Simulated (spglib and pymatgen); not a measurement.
```cif
data_Cl4F4Na24O32S8
_chemical_formula_sum 'Na24 S8 Cl4 O32 F4'
_space_group_name_H-M_alt 'Fm-3m'
_space_group_IT_number 225
_space_group_name_Hall '-F 4 2 3'
_cell_length_a 9.98956
_cell_length_b 9.98956
_cell_length_c 9.98956
_cell_angle_alpha 90.000
_cell_angle_beta 90.000
_cell_angle_gamma 90.000
loop_
_atom_site_label
_atom_site_type_symbol
_atom_site_symmetry_multiplicity
_atom_site_Wyckoff_symbol
_atom_site_fract_x
_atom_site_fract_y
_atom_site_fract_z
_atom_site_occupancy
Na1 Na 24 e 0.00000 0.00000 0.22184 1
S1 S 8 c 0.25000 0.25000 0.25000 1
Cl1 Cl 4 b 0.50000 0.50000 0.50000 1
O1 O 32 f 0.16455 0.16455 0.16455 1
F1 F 4 a 0.00000 0.00000 0.00000 1
```

Q: Describe the stacking of atomic layers parallel to (110) and the surface mesh of an ideal cut.

A: Surface mesh 7.064 Å × 9.990 Å, angle 90.0°, area 70.56 Å². The stacking repeats (up to a lateral shift) every 3.532 Å. Layers (atoms within 0.1 Å grouped), per mesh:

| layer | height (Å) | atoms | gap to next (Å) |
|---|---|---|---|
| 1 | 0.00 | O4 S2 Cl F Na2 | 1.21 |
| 2 | 1.21 | O2 | 0.36 |
| 3 | 1.57 | Na2 | 0.40 |
| 4 | 1.96 | Na2 | 0.36 |
| 5 | 2.32 | O2 | 1.21 |

Structure: Materials Project mp-23657, relaxed with DFT. By spglib and pymatgen, symprec 0.01 Å.
